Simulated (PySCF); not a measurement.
Highest harmonic wavenumber (cm⁻¹) of eight boron compounds: PBE-D3(BJ) beside B3LYP-D3(BJ), computed with PySCF for isolated molecules in the bases named; differences from unrounded values. The eight are the first of their class met in an unordered collection, after screening for sound electronic states; none was chosen by its value. Each level has its own optimised geometry.

| molecule | basis | B3LYP-D3(BJ) | PBE-D3(BJ) | difference |
|---|---|---|---|---|
| B(Me)2(PH2) (C2H8BP), SMILES PB(C)C | def2-SVP | 3117 | … | … |
| CH5BClNO, SMILES COB(N)Cl | def2-SVP | 3714 | 3643 | -70 |
| B(F)(Me)2(NH3) (C2H9BFN), SMILES CB(F)C.N (of its parts, which are bonded in the computed structure), neutral, multiplicity 1 | def2-SVP | 3579 | 3504 | -75 |
| B(Cl)(Br)(Et) (C2H5BBrCl), SMILES CCB(Cl)Br | def2-SVP | 3119 | … | … |
| B(H)(Me)2(PH3) (C₂H₁₀BP), SMILES B(C)C.P (of its parts, which are bonded in the computed structure), neutral, multiplicity 1 | def2-SVP | 3076 | … | … |
| B(AsH2)(H)(OMe) (CH₆AsBO), SMILES B(OC)[AsH2] | def2-SVP | 3122 | 3061 | -62 |
| B(CF3)(Cl)(H) (CHBClF3), SMILES FC(F)(F)BCl | def2-SVP | 2697 | 2631 | -66 |
| C2H4BNO2, SMILES N(=C=O)BOC | def2-SVP | 3118 | 3055 | -62 |

**Question.** Complete the blanks. (The exact figures need the calculation; the answer reports its results.)

**Answer.** 
- B(Me)2(PH2) (C2H8BP), SMILES PB(C)C, PBE-D3(BJ): 3070
- B(Me)2(PH2) (C2H8BP), SMILES PB(C)C, difference: -47
- B(H)(Me)2(PH3) (C₂H₁₀BP), SMILES B(C)C.P (of its parts, which are bonded in the computed structure), neutral, multiplicity 1, PBE-D3(BJ): 3033
- B(H)(Me)2(PH3) (C₂H₁₀BP), SMILES B(C)C.P (of its parts, which are bonded in the computed structure), neutral, multiplicity 1, difference: -43
- B(Cl)(Br)(Et) (C2H5BBrCl), SMILES CCB(Cl)Br, PBE-D3(BJ): 3066
- B(Cl)(Br)(Et) (C2H5BBrCl), SMILES CCB(Cl)Br, difference: -52

PBE-D3(BJ) lies below B3LYP-D3(BJ) in 8 and above it in 0 of the eight; the mean signed difference is -60 and the largest -75 cm⁻¹.
